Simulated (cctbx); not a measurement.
# Resonant diffraction in Mg10B5Br4Cl

Space group R-3m (no. 166), a = 3.3760 Å, b = 3.3760 Å, c = 96.4470 Å, α = 90.00°, β = 90.00°, γ = 120.00°.

| atom | mult. | x | y | z | Ueq (Å²) |
| --- | --- | --- | --- | --- | --- |
| Br1 | 6 | 1/3 | 2/3 | 0.2652 | 0.0125 |
| Br2 | 6 | 0 | 0 | 0.1999 | 0.0111 |
| Cl1 | 3 | 0 | 0 | 0 | 0.0213 |
| Mg1 | 6 | 0 | 0 | 0.1547 | 0.0187 |
| Mg2 | 6 | 2/3 | 1/3 | 0.0887 | 0.0214 |
| Mg3 | 6 | 1/3 | 2/3 | 0.0228 | 0.0167 |
| Mg4 | 6 | 2/3 | 1/3 | 0.2857 | 0.0340 |
| Mg5 | 6 | 1/3 | 2/3 | 0.2200 | 0.0231 |
| B1 | 3 | 1/3 | 2/3 | 1/6 | 0.0304 |
| B2 | 6 | 0 | 0 | 0.1007 | 0.0235 |
| B3 | 6 | 2/3 | 1/3 | 0.0349 | 0.0227 |

This is a model crystal, built by substitution and not relaxed, with assumed displacement parameters.

Calculated with cctbx: free-atom f′ and f″ from the Sasaki tables, no fine structure; amplitudes in electrons.

| E (eV) | F 1 0 4 | F 0 2 4 | F 0 2 1 | F 0 1 2 |
| --- | --- | --- | --- | --- |
| 12874 | 39.2 | 32.6 | 33.5 | 39.8 |
| 13224 | 36.8 | 30.5 | 31.3 | 37.4 |
| 13354 | 35.0 | 28.9 | 29.5 | 35.4 |
| 13414 | 33.0 | 27.2 | 27.7 | 33.5 |
| 13444 | 31.1 | 25.5 | 25.9 | 31.5 |
| 13459 | 29.1 | 23.7 | 24.1 | 29.5 |
| 13466 | 27.4 | 22.2 | 22.5 | 27.7 |
| 13470 | 25.5 | 20.5 | 20.8 | 25.7 |
| 13478 | 26.6 | 21.7 | 22.1 | 26.9 |
| 13482 | 28.7 | 23.5 | 24.0 | 29.1 |
| 13489 | 30.6 | 25.2 | 25.7 | 31.0 |
| 13504 | 32.6 | 26.9 | 27.5 | 33.0 |
| 13534 | 34.6 | 28.7 | 29.4 | 35.1 |
| 13624 | 37.3 | 31.0 | 31.8 | 37.9 |
| 13874 | 40.1 | 33.5 | 34.5 | 40.8 |

**Question.** Which edge is crossed, and why do the reflections move as they do?

The K edge of Br. The edge is at 13474 eV. f′ of Br falls from -4.3 e at 13354 eV to -7.7 e at 4 eV below it, and f″ steps from 0.50 to 3.82 e across it. Over that approach |F| changes by -27 % (1 0 4), -29 % (0 2 4), -29 % (0 2 1) and -27 % (0 1 2): a reflection falls where Br scatters in phase with the total and rises where it scatters against it; it hardly moves where the Br term is small or cancels by symmetry. Above the edge the larger f″ enters the imaginary part, where it can add to or cancel the other atoms' f″. The structure is centrosymmetric, so Friedel mates stay equal.

Measured cost: 0.22 s on 1 thread of Arm Neoverse V2, shared host (cctbx, resonant scattering, Mg10B5Br4Cl).
